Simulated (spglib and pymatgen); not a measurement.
Space group P4/mnc (No. 128); a = b = 9.405 Å, c = 9.965 Å, α = β = γ = 90.00°

```json
[
 {"atom": "Tl", "site": "8g", "symmetry": "..2", "x": "0.1522", "y": "0.3478", "z": "0.2500"},
 {"atom": "Cd", "site": "2a", "symmetry": "4/m..", "x": "0.0000", "y": "0.0000", "z": "0.0000"},
 {"atom": "I", "site": "8h", "symmetry": "m..", "x": "0.3071", "y": "0.1363", "z": "0.0000"},
 {"atom": "I", "site": "4e", "symmetry": "4..", "x": "0.0000", "y": "0.0000", "z": "0.2895"}
]
```

In the conventional cell, repeated periodically, the Tl atom at (0.1522, 0.3478, 0.2500) of the first cell is replaced by Sc; no atom relaxes.

Q: What space group results, and how do the sites split?

A: Monoclinic, point group 2 (order 2, from 16), Pearson symbol mS44. (No energy is implied.) Sites in one of the equivalent settings:

Space group C2 (No. 5); a = b = 13.300 Å, c = 9.965 Å, α = β = γ = 90.00°

| atom | site | symmetry | x | y | z |
|---|---|---|---|---|---|
| Sc | 2a | 2 | 0.0000 | 0.3478 | 0.0000 |
| Tl | 2b | 2 | 0.5000 | 0.1522 | 0.5000 |
| Tl | 4c | 1 | 0.1522 | 0.0000 | 0.0000 |
| Tl | 4c | 1 | 0.3478 | 0.5000 | 0.5000 |
| Tl | 2a | 2 | 0.0000 | 0.6522 | 0.0000 |
| Tl | 2b | 2 | 0.5000 | 0.8478 | 0.5000 |
| Cd | 4c | 1 | 0.2500 | 0.2500 | 0.2500 |
| I | 4c | 1 | 0.3354 | 0.0283 | 0.2500 |
| I | 4c | 1 | 0.1646 | 0.4717 | 0.2500 |
| I | 4c | 1 | 0.4717 | 0.3354 | 0.2500 |
| I | 4c | 1 | 0.0283 | 0.1646 | 0.2500 |
| I | 4c | 1 | 0.2500 | 0.2500 | 0.9605 |
| I | 4c | 1 | 0.2500 | 0.2500 | 0.5395 |

Structure: Materials Project mp-570339, relaxed with DFT. Analysis: spglib and pymatgen, 0.01 Å.
